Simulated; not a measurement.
Space group P4/nmm, origin choice 1 (No. 129); a = b = 3.7631 Å, c = 5.8897 Å, α = β = γ = 90.00°

| atom | site | symmetry | x | y | z |
|---|---|---|---|---|---|
| Rh | 2a | -4m2 | 0.0000 | 0.0000 | 0.0000 |
| Rh | 2c | 4mm | 0.5000 | 0.0000 | 0.3630 |
| Si | 2c | 4mm | 0.0000 | 0.5000 | 0.2527 |

### Question
What layers does a cut along (101) meet, and what is the surface unit cell?

### Answer
Surface mesh 3.763 Å × 6.989 Å, angle 90.0°, area 26.30 Å². The stacking repeats (up to a lateral shift) every 3.171 Å. Layers (atoms within 0.1 Å grouped), per mesh:

```
layer  height (Å)  atoms  gap to next (Å)
-----  ----------  -----  ---------------
1            0.01    Si2             0.79
2            0.80     Rh             0.43
3            1.24     Rh             0.72
4            1.95     Rh             0.43
5            2.39     Rh             0.79
```

Relaxed structure: r2SCAN, not spin-polarised, no dispersion term. These elements were put into this structure type; it need not be a real phase. Worked out with spglib and pymatgen to 0.01 Å.
